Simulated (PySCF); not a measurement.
Gas-phase reaction: GeH₃F + HF ⇌ GeF₂ + 4 H

Energies from PySCF, thermal terms from the rigid-rotor harmonic-oscillator model, ideal gas at 1 bar. † marks an energy on the PBE0/def2-TZVP geometry and frequencies; other levels use their own. 6-31G* has spherical d functions here. Open shells (unrestricted): H (multiplicity 2); the rest are closed-shell singlets. Ge: all electrons, no relativistic terms.

```tsv
level	ΔH°(298 K), kJ
HF/6-31G*	618
M06-2X/def2-TZVP†	820
PBE/def2-SVP	(withheld)
PBE/def2-TZVP†	785
ωB97X-V/def2-TZVP†	(withheld)
```

Q: Complete the blanks.

A: 
- PBE/def2-SVP, ΔH°(298 K), kJ: 771
- ωB97X-V/def2-TZVP†, ΔH°(298 K), kJ: 831
